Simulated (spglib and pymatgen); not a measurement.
This cell was written in a non-standard basis with a shifted origin.

```
Hf9Re4Se
1.0
    4.85990     0.50361     7.09671
    1.72474     2.54508   -11.82228
   -5.70620     5.48095     3.51872
Hf Re Se
18 8 2
Direct
  0.07611   0.57605   0.53188
  0.24836   0.04681   0.26726
  0.15391   0.85535   0.88433
  0.67396   0.47242   0.69287
  0.70785   0.20780   0.53188
  0.75177   0.75171   0.61971
  0.27098   0.47242   0.26726
  0.12002   0.11997   0.61971
  0.55689   0.85535   0.45872
  0.12002   0.11997   0.98797
  0.15391   0.85535   0.45872
  0.27098   0.47242   0.69287
  0.98250   0.28095   0.88433
  0.84538   0.04681   0.26726
  0.70785   0.20780   0.16362
  0.55689   0.85535   0.88433
  0.57952   0.28095   0.88433
  0.67396   0.47242   0.26726
  0.44292   0.44286   0.96528
  0.77445   0.77439   0.96528
  0.77445   0.77439   0.29682
  0.05343   0.55337   0.85477
  0.41394   0.66388   0.07579
  0.91394   0.66388   0.07579
  0.05343   0.55337   0.18630
  0.38496   0.88490   0.18630
  0.49727   0.99722   0.74246
  0.33060   0.33055   0.40913
```

Question: Determine the space group and list the independent atoms.

Answer: Hexagonal, point group 6/mmm, Pearson symbol hP28; the primitive cell holds 28 atoms. Sites, in one of the equivalent choices of origin:

Space group P6₃/mmc (No. 194); a = b = 8.6593 Å, c = 8.6160 Å, α = β = 90.00°, γ = 120.00°

| atom | site | symmetry | x | y | z |
|---|---|---|---|---|---|
| Hf | 12k | .m. | 0.1915 | 0.3829 | 0.0485 |
| Hf | 6h | mm2 | 0.5439 | 0.0878 | 0.2500 |
| Re | 6h | mm2 | 0.2210 | 0.1105 | 0.2500 |
| Re | 2a | -3m. | 0.0000 | 0.0000 | 0.0000 |
| Se | 2c | -6m2 | 0.3333 | 0.6667 | 0.2500 |

Structure: Materials Project mp-1193800, relaxed with DFT. Analysis: spglib and pymatgen, 0.01 Å.
